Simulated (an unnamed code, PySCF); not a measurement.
This unnamed-code input computes a PBE/def2-TZVPD energy:

Input for the unnamed code:
```yaml
crystal:
  periodic: [false, false, false]
  atoms:
    - {symbol: Al, position_ang: [-0.00000000, -0.00000000, -0.65793774]}
    - {symbol: F, position_ang: [0.00000000, 0.00000000, 0.95035451]}
basis:
  gaussian:
    orbitals: def2-TZVPD
hamiltonian:
  xc: {name: PBE}
total_charge: 1
magnetization: {spin_polarized: true, initial_magnetization: 1}
output: {forces: true}
```

Problem. Write an input for the same energy in PySCF and say what it gives.

Solution. 
```python
from pyscf import gto, scf, dft

mol = gto.M(
    atom='''
    Al   -0.00000000   -0.00000000   -0.65793774
    F     0.00000000    0.00000000    0.95035451
    ''',
    basis='def2-tzvpd',
    charge=1,
    spin=1,
    symmetry='C2v',
    verbose=4,
)

mf = dft.UKS(mol, xc='pbe').density_fit(auxbasis='def2-universal-jkfit')
mf.grids.level = 3
mf.conv_tol = 1e-9
mf.max_cycle = 100
mf.max_memory = 1500
mf.kernel()
if not mf.converged:
    mf = mf.newton()
    mf.kernel(mf.make_rdm1())
mf.analyze()
```
It gives -341.80430 Eh, and the unnamed code -341.80427 Eh, a difference of 0.03 mEh, from the treatment of integrals and grids.
